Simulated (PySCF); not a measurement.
PySCF input (PW6B95/def2-TZVPD):

```python
from pyscf import gto, scf, dft

mol = gto.M(
    atom='''
    Si   -0.00252809    0.20600786    1.26483190
    Si    0.00028961   -0.07169697   -1.09448491
    H    -1.11366971   -0.83677321    1.45814679
    H     1.14538885   -0.79653817    1.45610886
    H     0.02391269   -1.43144842   -1.75384508
    H    -1.18398486    0.57133264   -1.77157706
    H     1.15969169    0.61307477   -1.77369133
    ''',
    basis='def2-tzvpd',
    charge=-1,
    spin=0,
    verbose=4,
)

mf = dft.RKS(mol, xc='pw6b95').density_fit(auxbasis='def2-universal-jkfit')
mf.grids.level = 3
mf.conv_tol = 1e-9
mf.max_cycle = 100
mf.max_memory = 1500
mf.kernel()
if not mf.converged:
    mf = mf.newton()
    mf.kernel(mf.make_rdm1())
mf.analyze()
```

Output:

```
PySCF version 2.14.0

[INPUT] verbose = 4
[INPUT] num. atoms = 7
[INPUT] num. electrons = 34
[INPUT] charge = -1
[INPUT] spin (= nelec alpha-beta = 2S) = 0
[INPUT] symmetry False subgroup None
[INPUT] Mole.unit = angstrom
[INPUT] Symbol           X                Y                Z      unit          X                Y                Z       unit  Magmom
[INPUT]  1 Si    -0.002528090000   0.206007860000   1.264831900000 AA   -0.004777397718   0.389298434908   2.390185884613 Bohr   0.0
[INPUT]  2 Si     0.000289610000  -0.071696970000  -1.094484910000 AA    0.000547283583  -0.135487637261  -2.068276727369 Bohr   0.0
[INPUT]  3 H     -1.113669710000  -0.836773210000   1.458146790000 AA   -2.104530745124  -1.581272195273   2.755498082514 Bohr   0.0
[INPUT]  4 H      1.145388850000  -0.796538170000   1.456108860000 AA    2.164471232631  -1.505238989062   2.751646952953 Bohr   0.0
[INPUT]  5 H      0.023912690000  -1.431448420000  -1.753845080000 AA    0.045188435002  -2.705045475241  -3.314286866116 Bohr   0.0
[INPUT]  6 H     -1.183984860000   0.571332640000  -1.771577060000 AA   -2.237407121032   1.079662215625  -3.347795451962 Bohr   0.0
[INPUT]  7 H      1.159691690000   0.613074770000  -1.773691330000 AA    2.191499683034   1.158543409181  -3.351790843216 Bohr   0.0

nuclear repulsion = 81.6095040754741
number of shells = 55
number of NR pGTOs = 193
number of NR cGTOs = 131
basis = def2-tzvpd
ecp = {}

******** <class 'pyscf.df.df_jk.DFRKS'> ********
method = DFRKS
initial guess = minao
damping factor = 0
level_shift factor = 0
DIIS = <class 'pyscf.scf.diis.CDIIS'>
diis_start_cycle = 1
diis_space = 8
diis_damp = 0
SCF conv_tol = 1e-09
SCF conv_tol_grad = None
SCF max_cycles = 100
direct_scf = False
XC library pyscf.dft.libxc version 7.1.2
    S. Lehtola, C. Steigemann, M. J. T. Oliveira, and M. A. L. Marques,  SoftwareX 7, 1–5 (2018)
XC functionals = pw6b95
    Y. Zhao and D. G. Truhlar,  J. Phys. Chem. A 109, 5656 (2005)
radial grids:
    Treutler-Ahlrichs [JCP 102, 346 (1995); DOI:10.1063/1.469408] (M4) radial grids

becke partition: Becke, JCP 88, 2547 (1988); DOI:10.1063/1.454033
pruning grids: <function nwchem_prune>
grids dens level: 3
symmetrized grids: False
atomic radii adjust function: <function treutler_atomic_radii_adjust>
small_rho_cutoff = 0
Set gradient conv threshold to 3.16228e-05
Initial guess from minao.
tot grids = 87400
******** <class 'pyscf.df.df.DF'> ********
auxbasis = def2-universal-jkfit
init E= -582.1626549176
  HOMO = -0.217636545090837  LUMO = -0.0273892482295803  gap/eV = 5.17689
cycle= 1 E= -582.507051018806  delta_E= -0.344  |g|= 0.203  |ddm|= 1.68
  HOMO = 0.0237975836349698  LUMO = 0.150020574491709  gap/eV = 3.43470
[...]
cycle= 9 E= -582.531614594195  delta_E= -1.29e-10  |g|= 8.95e-06  |ddm|= 8.47e-05
  HOMO = -0.0234151171965262  LUMO = 0.141084197704009  gap/eV = 4.47625
Extra cycle  E= -582.531614594191  delta_E= 4.43e-12  |g|= 9.83e-06  |ddm|= 3.2e-05
converged SCF energy = -582.531614594191
**** SCF Summaries ****
Total Energy =                        -582.531614594190728
Nuclear Repulsion Energy =              81.609504075474106
One-electron Energy =                 -975.080976075845115
Two-electron Energy =                  310.939857406180238
Two-electron Coulomb Energy =          355.317650968405474
DFT Exchange-Correlation Energy =      -44.377793562225222
HOMO-LUMO gap [eV] =                     4.476254357784000
**** MO energy ****
MO #1   energy= -66.2373961794271  occ= 2
MO #2   energy= -66.1990774308793  occ= 2
MO #3   energy= -5.16443295168717  occ= 2
MO #4   energy= -5.1251742231164   occ= 2
MO #5   energy= -3.49836904292341  occ= 2
MO #6   energy= -3.49824379533232  occ= 2
MO #7   energy= -3.49632250700126  occ= 2
MO #8   energy= -3.45909961824946  occ= 2
MO #9   energy= -3.45862078930437  occ= 2
MO #10  energy= -3.456312001464    occ= 2
MO #11  energy= -0.377300603304571 occ= 2
MO #12  energy= -0.298367262601623 occ= 2
MO #13  energy= -0.181206360345631 occ= 2
MO #14  energy= -0.177092268252091 occ= 2
MO #15  energy= -0.133395993798006 occ= 2
MO #16  energy= -0.0959983955718009 occ= 2
MO #17  energy= -0.0234151171965262 occ= 2
MO #18  energy= 0.141084197704009  occ= 0
MO #19  energy= 0.152946775131044  occ= 0
MO #20  energy= 0.18521879490978   occ= 0
MO #21  energy= 0.191865146032933  occ= 0
MO #22  energy= 0.196985896432416  occ= 0
MO #23  energy= 0.204961935570312  occ= 0
MO #24  energy= 0.211324135163694  occ= 0
MO #25  energy= 0.215692498514359  occ= 0
MO #26  energy= 0.223075081743842  occ= 0
MO #27  energy= 0.233220238998629  occ= 0
MO #28  energy= 0.237038721440785  occ= 0
MO #29  energy= 0.248153293634937  occ= 0
MO #30  energy= 0.261466816460408  occ= 0
MO #31  energy= 0.263734794377464  occ= 0
MO #32  energy= 0.274199165029599  occ= 0
MO #33  energy= 0.31340979535633   occ= 0
MO #34  energy= 0.315362376023122  occ= 0
MO #35  energy= 0.315888451924694  occ= 0
MO #36  energy= 0.330102738272762  occ= 0
MO #37  energy= 0.338194881000798  occ= 0
MO #38  energy= 0.375308049090572  occ= 0
MO #39  energy= 0.377067403494767  occ= 0
MO #40  energy= 0.390312186281944  occ= 0
MO #41  energy= 0.391344918789114  occ= 0
MO #42  energy= 0.400001020725141  occ= 0
MO #43  energy= 0.40856475321972   occ= 0
MO #44  energy= 0.414690927573114  occ= 0
MO #45  energy= 0.41685532791856   occ= 0
MO #46  energy= 0.432345392779373  occ= 0
MO #47  energy= 0.452520685416401  occ= 0
MO #48  energy= 0.470170888577641  occ= 0
MO #49  energy= 0.477053064596493  occ= 0
MO #50  energy= 0.501678943831321  occ= 0
MO #51  energy= 0.522307895838908  occ= 0
MO #52  energy= 0.536478206505205  occ= 0
MO #53  energy= 0.552732385950905  occ= 0
MO #54  energy= 0.55852158577584   occ= 0
MO #55  energy= 0.56776060965546   occ= 0
MO #56  energy= 0.575778961239591  occ= 0
MO #57  energy= 0.580856412628395  occ= 0
MO #58  energy= 0.600251110370476  occ= 0
MO #59  energy= 0.607226780562743  occ= 0
MO #60  energy= 0.629012386777823  occ= 0
MO #61  energy= 0.631673528537919  occ= 0
MO #62  energy= 0.642035845333876  occ= 0
MO #63  energy= 0.663856411550286  occ= 0
MO #64  energy= 0.677205948873095  occ= 0
MO #65  energy= 0.694199404803316  occ= 0
MO #66  energy= 0.700407250445989  occ= 0
MO #67  energy= 0.770632324689091  occ= 0
MO #68  energy= 0.790485814839937  occ= 0
MO #69  energy= 0.798016664041744  occ= 0
MO #70  energy= 0.852218705284388  occ= 0
MO #71  energy= 0.877356114736262  occ= 0
MO #72  energy= 0.899804130496657  occ= 0
MO #73  energy= 0.901287833479567  occ= 0
MO #74  energy= 1.15416148224159   occ= 0
MO #75  energy= 1.16092695556522   occ= 0
MO #76  energy= 1.16824442373094   occ= 0
MO #77  energy= 1.18566460180024   occ= 0
MO #78  energy= 1.20780277019654   occ= 0
MO #79  energy= 1.22704025771639   occ= 0
MO #80  energy= 1.27600480074401   occ= 0
MO #81  energy= 1.28661043546683   occ= 0
MO #82  energy= 1.30424188161405   occ= 0
MO #83  energy= 1.30872771925264   occ= 0
MO #84  energy= 1.32424276317528   occ= 0
MO #85  energy= 1.34560476751625   occ= 0
MO #86  energy= 1.34745013282357   occ= 0
MO #87  energy= 1.36971368512781   occ= 0
MO #88  energy= 1.37486207911157   occ= 0
MO #89  energy= 1.39129924431815   occ= 0
MO #90  energy= 1.39901864094383   occ= 0
MO #91  energy= 1.40885015833367   occ= 0
MO #92  energy= 1.42645025512465   occ= 0
MO #93  energy= 1.44651268851336   occ= 0
MO #94  energy= 1.47728700036724   occ= 0
MO #95  energy= 1.57102454980214   occ= 0
MO #96  energy= 1.64901434681048   occ= 0
MO #97  energy= 1.6972659530734    occ= 0
MO #98  energy= 1.70197453766469   occ= 0
MO #99  energy= 1.71772490341303   occ= 0
MO #100 energy= 1.76608140380285   occ= 0
MO #101 energy= 1.78369735436192   occ= 0
MO #102 energy= 1.86081135963683   occ= 0
MO #103 energy= 2.0084257495645    occ= 0
MO #104 energy= 2.07842943178608   occ= 0
MO #105 energy= 2.09143844146466   occ= 0
MO #106 energy= 2.10304587359041   occ= 0
MO #107 energy= 2.11629833834579   occ= 0
[...]
```

It need not be the lowest isomer of its formula. Whether it binds its extra electron was not tested at this geometry.
